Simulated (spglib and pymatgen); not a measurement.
# NdInNi structure problem

Space group P-62m (No. 189); a = b = 7.5719 Å, c = 3.8725 Å, α = β = 90.00°, γ = 120.00°

```
atom  site  symmetry       x       y       z
----  ----  --------  ------  ------  ------
Nd      3g       m2m  0.4162  0.4162  0.5000
In      3f       m2m  0.0000  0.2467  0.0000
Ni      1b      -62m  0.0000  0.0000  0.5000
Ni      2c      -6..  0.3333  0.6667  0.0000
```

**Question.** Which lines does a powder of this crystal give with Cu Kα radiation (λ = 1.54184 Å)?

**Answer.** Simulated powder pattern, Cu Kα, λ = 1.54184 Å (kinematic, ideal powder, no thermal factors, no anomalous dispersion; the 30 strongest lines at most, above 1 %, up to 2θ = 90°):

| 2θ (°) | d (Å) | I/Imax (%) | hkl |
|---|---|---|---|
| 23.50 | 3.786 | 4.3 | (1 1 -2 0) |
| 26.74 | 3.334 | 5.9 | (1 0 -1 1) |
| 27.20 | 3.279 | 8.8 | (2 0 -2 0) |
| 33.09 | 2.707 | 100 | (1 1 -2 1) |
| 35.89 | 2.502 | 86 | (2 0 -2 1) |
| 36.24 | 2.478 | 65 | (2 1 -3 0) |
| 41.30 | 2.186 | 20 | (3 0 -3 0) |
| 43.34 | 2.088 | 15 | (2 1 -3 1) |
| 46.93 | 1.936 | 22 | (0002) |
| 48.06 | 1.893 | 2.8 | (2 2 -4 0) |
| 50.16 | 1.819 | 13 | (3 1 -4 0) |
| 55.85 | 1.646 | 26 | (3 1 -4 1) |
| 56.10 | 1.639 | 4.9 | (4 0 -4 0) |
| 60.70 | 1.526 | 28 | (2 1 -3 2) |
| 61.42 | 1.510 | 3.1 | (4 0 -4 1) |
| 64.27 | 1.449 | 10 | (3 0 -3 2) |
| 65.20 | 1.431 | 3.8 | (4 1 -5 0) |
| 66.70 | 1.402 | 25 | (3 2 -5 1) |
| 70.11 | 1.342 | 7.2 | (4 1 -5 1) |
| 71.12 | 1.326 | 9.4 | (3 1 -4 2) |
| 72.00 | 1.311 | 5.5 | (5 0 -5 0) |
| 75.31 | 1.262 | 4.9 | (3 3 -6 0) |
| 76.07 | 1.251 | 3.8 | (4 0 -4 2) |
| 76.72 | 1.242 | 4.7 | (5 0 -5 1) |
| 76.94 | 1.239 | 3.9 | (4 2 -6 0) |
| 78.25 | 1.222 | 8.0 | (1 1 -2 3) |
| 79.86 | 1.201 | 8.0 | (2 0 -2 3) |
| 81.56 | 1.180 | 4.5 | (4 2 -6 1) |
| 84.12 | 1.151 | 3.5 | (4 1 -5 2) |
| 86.34 | 1.127 | 6.4 | (5 1 -6 1) |

The structure is the DFT-relaxed one (GGA, GGA+U or r2SCAN) of Materials Project entry mp-1078673. (spglib and pymatgen; tolerance 0.01 Å.)
